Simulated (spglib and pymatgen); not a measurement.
Space group P2₁3 (No. 198); a = 6.888 Å, b = 6.888 Å, c = 6.888 Å, α = 90.00°, β = 90.00°, γ = 90.00°

```csv
atom,site,symmetry,x,y,z
Mo,12b,1,0.1244,0.8002,0.0479
Pd,4a,.3.,0.1912,0.1912,0.1912
Pt,4a,.3.,0.5592,0.5592,0.5592
N,4a,.3.,0.8758,0.8758,0.8758
```

List the spots of the zero-order Laue zone for the beam along [010].

one of each Friedel pair, out to 0.58 1/Å (kinematic intensities, thin crystal, no double diffraction; above 0.5 % of the strongest):

| hkl | g (1/Å) | d (Å) | I (%) |
|---|---|---|---|
| 200 | 0.290 | 3.444 | 3.0 |
| 002 | 0.290 | 3.444 | 3.0 |
| 102 | 0.325 | 3.080 | 2.4 |
| 1 0 -2 | 0.325 | 3.080 | 2.4 |
| 202 | 0.411 | 2.435 | 9.2 |
| 2 0 -2 | 0.411 | 2.435 | 9.2 |
| 301 | 0.459 | 2.178 | 74 |
| 3 0 -1 | 0.459 | 2.178 | 74 |
| 103 | 0.459 | 2.178 | 100 |
| 1 0 -3 | 0.459 | 2.178 | 100 |
| 302 | 0.523 | 1.910 | 3.1 |
| 3 0 -2 | 0.523 | 1.910 | 3.1 |
| 203 | 0.523 | 1.910 | 1.3 |
| 2 0 -3 | 0.523 | 1.910 | 1.3 |
| 400 | 0.581 | 1.722 | 2.2 |
| 004 | 0.581 | 1.722 | 2.2 |

Structure: Materials Project mp-1221504, relaxed with DFT. By spglib and pymatgen, symprec 0.01 Å.
